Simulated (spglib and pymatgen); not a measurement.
An unreduced description of a crystal follows.

```
CELL_PARAMETERS angstrom
     -6.55393    -1.61208     7.18203
      6.25331    -2.89873     6.10502
     -7.18978     2.89037     1.74856
ATOMIC_POSITIONS crystal
  Cs 0.86122 0.20285 0.10990
  Cs 0.96444 0.62001 0.92384
  O  0.61280 0.29790 0.95337
  O  0.12624 0.90174 0.04377
  O  0.21286 0.52496 0.08037
  O  0.70173 0.75527 0.61329
  O  0.11877 0.33823 0.19625
  O  0.69942 0.92112 0.98997
  O  0.12393 0.06759 0.42045
  O  0.70689 0.48463 0.83749
  S  0.90024 0.17983 0.54786
  S  0.92542 0.64303 0.48588
```

Task: Determine the space group and list the independent atoms.

Result: Monoclinic, point group 2/m, Pearson symbol mP12; the primitive cell holds 12 atoms. Sites, in one of the equivalent choices of origin:

Space group P2₁/m (No. 11); a = 5.3410 Å, b = 5.8804 Å, c = 7.0851 Å, α = 90.00°, β = 102.34°, γ = 90.00°

```json
[
 {"atom": "Cs", "site": "2e", "symmetry": "m", "x": "0.4586", "y": "0.2500", "z": "0.7602"},
 {"atom": "S", "site": "2e", "symmetry": "m", "x": "0.0184", "y": "0.2500", "z": "0.2558"},
 {"atom": "O", "site": "2e", "symmetry": "m", "x": "0.7403", "y": "0.2500", "z": "0.2037"},
 {"atom": "O", "site": "2e", "symmetry": "m", "x": "0.1365", "y": "0.2500", "z": "0.0864"},
 {"atom": "O", "site": "4f", "symmetry": "1", "x": "0.1147", "y": "0.0415", "z": "0.3673"}
]
```

Structure: Materials Project mp-1103912, relaxed with DFT. Worked out with spglib and pymatgen to 0.01 Å.
